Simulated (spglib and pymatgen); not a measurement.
```cif
data_H8Cs4Pd2
_chemical_formula_sum 'Cs4 H8 Pd2'
_space_group_name_H-M_alt 'P42/mnm'
_space_group_IT_number 136
_space_group_name_Hall '-P 4n 2n'
_cell_length_a 6.27286
_cell_length_b 6.27286
_cell_length_c 8.97671
_cell_angle_alpha 90.000
_cell_angle_beta 90.000
_cell_angle_gamma 90.000
loop_
_atom_site_label
_atom_site_type_symbol
_atom_site_symmetry_multiplicity
_atom_site_Wyckoff_symbol
_atom_site_fract_x
_atom_site_fract_y
_atom_site_fract_z
_atom_site_occupancy
Cs1 Cs 4 d 0.00000 0.50000 0.25000 1
H1 H 4 f 0.18752 0.18752 0.00000 1
H2 H 4 e 0.00000 0.00000 0.18536 1
Pd1 Pd 2 a 0.00000 0.00000 0.00000 1
```

Q: Which lines does a powder of this crystal give with Fe Kα radiation (λ = 1.93735 Å)?

A: Simulated powder pattern, Fe Kα, λ = 1.93735 Å (kinematic, ideal powder, no thermal factors, no anomalous dispersion; the 30 strongest lines at most, above 1 %, up to 2θ = 90°):

| 2θ (°) | d (Å) | I/Imax (%) | hkl |
|---|---|---|---|
| 21.72 | 5.142 | 33 | (101) |
| 24.93 | 4.488 | 9.9 | (002) |
| 25.23 | 4.436 | 18 | (110) |
| 35.76 | 3.155 | 100 | (112) |
| 35.98 | 3.136 | 50 | (200) |
| 42.04 | 2.701 | 5.6 | (103) |
| 42.42 | 2.678 | 11 | (211) |
| 44.27 | 2.571 | 9.8 | (202) |
| 51.14 | 2.244 | 9.4 | (004) |
| 51.80 | 2.218 | 18 | (220) |
| 56.50 | 2.047 | 4.6 | (213) |
| 56.81 | 2.036 | 2.3 | (301) |
| 57.86 | 2.002 | 4.3 | (114) |
| 58.31 | 1.988 | 4.2 | (222) |
| 58.46 | 1.984 | 4.1 | (310) |
| 64.11 | 1.825 | 19 | (204) |
| 64.54 | 1.814 | 37 | (312) |
| 68.28 | 1.726 | 1.5 | (105) |
| 68.83 | 1.714 | 1.2 | (303) |
| 69.10 | 1.708 | 2.8 | (321) |
| 75.77 | 1.577 | 12 | (224) |
| 76.30 | 1.568 | 6.0 | (400) |
| 79.67 | 1.512 | 1.9 | (215) |
| 80.19 | 1.504 | 1.8 | (323) |
| 80.45 | 1.500 | 1.8 | (411) |
| 81.35 | 1.486 | 3.6 | (314) |
| 81.73 | 1.480 | 1.8 | (402) |
| 86.20 | 1.418 | 9.1 | (116) |
| 87.23 | 1.404 | 8.8 | (332) |
| 87.36 | 1.403 | 8.9 | (420) |

Structure: Materials Project mp-1183735, relaxed with DFT. By spglib and pymatgen, symprec 0.01 Å.
